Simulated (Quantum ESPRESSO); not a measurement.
Rb₃YF₆, space group I4/mmm (No. 139):

```
Rb3YF6
1.0
   -3.62299     3.62299     4.72664
    3.62299    -3.62299     4.72664
    3.62299     3.62299    -4.72664
Rb Y F
3 1 6
Direct
  0.25000   0.75000   0.50000
  0.75000   0.25000   0.50000
  0.50000   0.50000   0.00000
  0.00000   0.00000   0.00000
  0.00000   0.70000   0.70000
  0.00000   0.30000   0.30000
  0.70000   0.00000   0.70000
  0.30000   0.00000   0.30000
  0.23113   0.23113   0.00000
  0.76887   0.76887   0.00000
```
The cell was made here from a computed Materials Project entry: strained by -2 % along the unique axis and by +1 % across it, atoms relaxed (PBE without dispersion, pw.x of a modified build of Quantum ESPRESSO, symmetry kept). The parent is Rb3YF6 in I4/mmm; whether this form has been observed was not checked. Stability against distortions was not tested. The run has no spin polarisation.

```
site  Wyckoff letter  site symmetry
----  --------------  -------------
Rb1                d           -4m2
Rb2                b          4/mmm
Y                  a          4/mmm
F1                 i            m2m
F2                 e            4mm
```

Cores are frozen. Against all-electron runs on small test molecules, this scheme's |Vzz| missed by −6 to +4 % (−29 % in KF) on F. Rb, Y had no test against all-electron runs.

Task: Where does symmetry force the field gradient to vanish or to be axial, and what does the PAW reconstruction of the field gradient on a scalar-relativistic PBE ground state (Quantum ESPRESSO, JTH datasets) give?

Result: 
```tsv
site	by symmetry	Vzz (a.u.)	η_Q
Rb1	axial, η = 0 (an axis of order 3 or more)	-1.114	0.00
Rb2	axial, η = 0 (an axis of order 3 or more)	-1.502	0.00
Y	axial, η = 0 (an axis of order 3 or more)	0.171	0.00
F1	η is free	-0.026	0.72
F2	axial, η = 0 (an axis of order 3 or more)	under 0.02	–
```
